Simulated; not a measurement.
Ge (diamond structure), cell Ge64, begun in the crystal structure, held near 7 GPa [in the run: it stayed crystalline; mean temperature 280 K (target 300 K)]; MD at a mean temperature of 280 K and a mean pressure of 7.0 GPa, 4.1 ps sampled (in preparation the cell's shape was held), k-points: Γ only, no spin polarisation or spin-orbit coupling.

Prepared at the same level. On the run's last frame a denser k-mesh moved the forces by 0.053 eV/Å rms, the static pressure by -0.27 GPa and the free energy by -140 meV/atom, which is about how far such values are converged. Warnings of the run: stress scf threshold loose, symmetry auto disabled.

### Question
Predict the volume per atom; Ge-Ge-Ge angle; first peak of g(r) from PBE.

### Answer

* **volume per atom**: 21.8 Å³
* **Ge-Ge-Ge angle**: mean 109°, spread 5°, most frequent near 110°
* **first peak of g(r)**: 2.42 Å, height 8.6
